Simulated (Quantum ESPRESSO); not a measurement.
## Worked example: self-consistent single point of SrZn2Ge2 (P1, 5 atoms in the cell) in Quantum ESPRESSO

Method: PBEsol, PSlibrary ultrasoft (PBE) pseudopotentials (plane waves; Quantum ESPRESSO).

Input:

```fortran
&CONTROL
    calculation = 'scf'
    prefix = 'scf'
    outdir = './tmp/'
    pseudo_dir = './'
    tprnfor = .true.
    tstress = .true.
/
&SYSTEM
    ibrav = 0
    nat = 5
    ntyp = 3
    ecutwfc = 50
    ecutrho = 350
    occupations = 'smearing'
    smearing = 'fd'
    degauss = 0.0073499
    input_dft = 'pbesol'
/
&ELECTRONS
    conv_thr = 1.0d-10
    mixing_beta = 0.5
/
ATOMIC_SPECIES
Sr    87.6200  Sr.pbe-spn-rrkjus_psl.1.0.0.UPF
Zn    65.3800  Zn.pbe-dn-rrkjus_psl.1.0.0.UPF
Ge    72.6300  Ge.pbe-n-rrkjus_psl.1.0.0.UPF
CELL_PARAMETERS {angstrom}
  -2.194925000     2.194925000     5.262495000
   2.194925000    -2.194925000     5.262495000
   2.194925000     2.194925000    -5.262495000
ATOMIC_POSITIONS {crystal}
Sr   -0.000069000   -0.004402000   -0.007527000
Zn    0.241992000    0.747899000    0.495744000
Zn    0.754533000    0.249789000    0.502085000
Ge    0.624509000    0.621508000    0.003374000
Ge    0.379035000    0.385205000    0.006324000
K_POINTS {automatic}
4 4 6  0 0 0
```

Output, abridged:

```
     file Zn.pbe-dn-rrkjus_psl.1.0.0.UPF: wavefunction(s)  3D renormalized
     G-vector sticks info
     --------------------
     sticks:   dense  smooth     PW     G-vecs:    dense   smooth      PW
     Sum        3249    1851    619                75599    32677    6313

     bravais-lattice index     =            0
     lattice parameter (alat)  =      11.5458  a.u.
     unit-cell volume          =     684.3648 (a.u.)^3
     number of atoms/cell      =            5
     number of atomic types    =            3
     number of electrons       =        42.00
     number of Kohn-Sham states=           25
     kinetic-energy cutoff     =      50.0000  Ry
     charge density cutoff     =     350.0000  Ry
     scf convergence threshold =      1.0E-10
     mixing beta               =       0.5000
     number of iterations used =            8  plain     mixing
     Exchange-correlation= PBESOL
                           (   1   4  10   8   0   0   0)

     crystal axes: (cart. coord. in units of alat)
               a(1) = (  -0.359249   0.359249   0.861325 )
               a(2) = (   0.359249  -0.359249   0.861325 )
               a(3) = (   0.359249   0.359249  -0.861325 )

     reciprocal axes: (cart. coord. in units 2 pi/alat)
               b(1) = (  0.000000  1.391794  0.580501 )
               b(2) = (  1.391794  0.000000  0.580501 )
               b(3) = (  1.391794  1.391794  0.000000 )

     ./Sr.pbe-spn-rrkjus_psl.1.0.0.UPF
     Pseudo is Ultrasoft + core correction, Zval = 10.0
     Using radial grid of 1221 points,  6 beta functions with:
     Q(r) pseudized with 0 coefficients

     ./Zn.pbe-dn-rrkjus_psl.1.0.0.UPF
     Pseudo is Ultrasoft + core correction, Zval = 12.0
     Using radial grid of 1201 points,  6 beta functions with:
     Q(r) pseudized with 0 coefficients

     ./Ge.pbe-n-rrkjus_psl.1.0.0.UPF
     Pseudo is Ultrasoft + core correction, Zval =  4.0
     Using radial grid of 1207 points,  4 beta functions with:
     Q(r) pseudized with 0 coefficients

     atomic species   valence    mass     pseudopotential
     Sr               10.00    87.62000     Sr( 1.00)
     Zn               12.00    65.38000     Zn( 1.00)
     Ge                4.00    72.63000     Ge( 1.00)

     No symmetry found

   Cartesian axes

     site n.     atom                  positions (alat units)
         1        Sr     tau(   1) = (  -0.0042607  -0.0011474   0.0026322  )
         2        Zn     tau(   2) = (   0.3598417  -0.0036510   0.4256212  )
         3        Zn     tau(   3) = (  -0.0009552   0.3617019   0.4325893  )
         4        Ge     tau(   4) = (   0.0001340   0.0022902   1.0703196  )
         5        Ge     tau(   5) = (   0.0044885   0.0000553   0.6528121  )

     number of k points=   128  Fermi-Dirac smearing, width (Ry)=  0.0073

     Number of k-points >= 100: set verbosity='high' to print them.

     Dense  grid:    75599 G-vectors     FFT dimensions: (  72,  72,  72)

     Smooth grid:    32677 G-vectors     FFT dimensions: (  54,  54,  54)

     Initial potential from superposition of free atoms

     starting charge      41.9840, renormalised to      42.0000

     Self-consistent Calculation

     iteration #  1     ecut=    50.00 Ry     beta= 0.50
     Davidson diagonalization with overlap
     ethr =  1.00E-02,  avg # of iterations =  4.8

     Threshold (ethr) on eigenvalues was too large:
     Diagonalizing with lowered threshold

     Davidson diagonalization with overlap
     ethr =  1.16E-04,  avg # of iterations =  7.5

     total energy              =    -389.31802956 Ry
     estimated scf accuracy    <       0.03591166 Ry

     iteration #  2     ecut=    50.00 Ry     beta= 0.50
     Davidson diagonalization with overlap
     ethr =  8.55E-05,  avg # of iterations =  2.5

     total energy              =    -389.32109278 Ry
     estimated scf accuracy    <       0.00556845 Ry

     iteration #  3     ecut=    50.00 Ry     beta= 0.50
     Davidson diagonalization with overlap
     c_bands:  1 eigenvalues not converged
     ethr =  1.33E-05,  avg # of iterations =  6.4

     total energy              =    -389.32169702 Ry
     estimated scf accuracy    <       0.00160722 Ry

   [... 6 blocks of this kind left out ...]

     iteration # 10     ecut=    50.00 Ry     beta= 0.50
     Davidson diagonalization with overlap
     ethr =  1.53E-12,  avg # of iterations =  6.8

     total energy              =    -389.32201018 Ry
     estimated scf accuracy    <          1.7E-10 Ry

     iteration # 11     ecut=    50.00 Ry     beta= 0.50
     Davidson diagonalization with overlap
     ethr =  4.08E-13,  avg # of iterations =  2.6

     End of self-consistent calculation

     Number of k-points >= 100: set verbosity='high' to print the bands.

     the Fermi energy is     9.1205 ev

!    total energy              =    -389.32201018 Ry
     estimated scf accuracy    <          6.2E-12 Ry
     smearing contrib. (-TS)   =      -0.00361041 Ry
     internal energy E=F+TS    =    -389.31839978 Ry

     The total energy is F=E-TS. E is the sum of the following terms:
     one-electron contribution =    -182.52268955 Ry
     hartree contribution      =     129.97271934 Ry
     xc contribution           =    -124.73481151 Ry
     ewald contribution        =    -212.03361806 Ry

     convergence has been achieved in  11 iterations

     Forces acting on atoms (cartesian axes, Ry/au):

     atom    1 type  1   force =     0.00402032    0.00140247   -0.00256444
     atom    2 type  2   force =     0.00261047    0.00640953    0.00582865
     atom    3 type  2   force =    -0.00001407   -0.00348655    0.00037614
     atom    4 type  3   force =    -0.00253127   -0.00672353   -0.00150524
     atom    5 type  3   force =    -0.00408544    0.00239808   -0.00213511

     Total force =     0.014133     Total SCF correction =     0.000005

          total   stress  (Ry/bohr**3)                   (kbar)     P=      -17.57
  -0.00012517   0.00000105   0.00000219          -18.41        0.15        0.32
   0.00000105  -0.00010471   0.00001127            0.15      -15.40        1.66
   0.00000219   0.00001127  -0.00012834            0.32        1.66      -18.88

   JOB DONE.
```

The run converged in 11 iterations.

The starting cell comes from a database of computed structures (which also holds hypothetical and non-ambient phases and stackings), without a prior relaxation at this level. Its atoms were displaced at random from the sites of space group no. 139.

Cost on one core of a shared machine: roughly 10 min.
